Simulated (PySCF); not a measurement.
Gas-phase reaction: SnCl₄ + 2 F₂ → SnF₄ + 2 Cl₂

Energies from PySCF (xtb for GFN2), thermal terms from the rigid-rotor harmonic-oscillator model, ideal gas at 1 bar. † marks an energy on the PBE0/def2-TZVP geometry and frequencies; other levels use their own. CCSD(T) freezes the core. All species are closed-shell singlets. Sn: scalar-relativistic def2 core potential, no spin-orbit coupling. CCSD(T) isn't extrapolated to the basis-set limit; its ΔH°(298 K) is -486.3 kJ in def2-SVP and -558.2 kJ in def2-TZVPP. The harmonic model lacks anharmonicity and excited electronic states, which grow with temperature; levels with a mode under 35 cm⁻¹ are left out. Soft modes under 120 cm⁻¹ make the harmonic entropy rough for SnCl₄.

ΔH° and ΔS° at 298 K: BLYP/def2-TZVP† -569 kJ, -2 J/K; CCSD(T)/def2-SVP† -486 kJ, -2 J/K; CCSD(T)/def2-TZVPP† -558 kJ, -2 J/K; GFN2-xTB -388 kJ, 20 J/K; HF/def2-TZVP† -622 kJ, -2 J/K.

Problem. With the heat capacities included, give log10 K (1 bar) at 800, 1200, 1600, 1800, 2000 K from BLYP/def2-TZVP†, CCSD(T)/def2-SVP†, CCSD(T)/def2-TZVPP†, GFN2-xTB, HF/def2-TZVP†.

Solution. 
```json
[
 {"T (K)": "800", "BLYP/def2-TZVP†": "37.0", "CCSD(T)/def2-SVP†": "31.6", "CCSD(T)/def2-TZVPP†": "36.3", "GFN2-xTB": "26.4", "HF/def2-TZVP†": "40.5"},
 {"T (K)": "1200", "BLYP/def2-TZVP†": "24.6", "CCSD(T)/def2-SVP†": "21.0", "CCSD(T)/def2-TZVPP†": "24.2", "GFN2-xTB": "18.0", "HF/def2-TZVP†": "26.9"},
 {"T (K)": "1600", "BLYP/def2-TZVP†": "18.4", "CCSD(T)/def2-SVP†": "15.7", "CCSD(T)/def2-TZVPP†": "18.1", "GFN2-xTB": "13.7", "HF/def2-TZVP†": "20.2"},
 {"T (K)": "1800", "BLYP/def2-TZVP†": "16.4", "CCSD(T)/def2-SVP†": "14.0", "CCSD(T)/def2-TZVPP†": "16.1", "GFN2-xTB": "12.3", "HF/def2-TZVP†": "17.9"},
 {"T (K)": "2000", "BLYP/def2-TZVP†": "14.7", "CCSD(T)/def2-SVP†": "12.6", "CCSD(T)/def2-TZVPP†": "14.4", "GFN2-xTB": "11.2", "HF/def2-TZVP†": "16.1"}
]
```
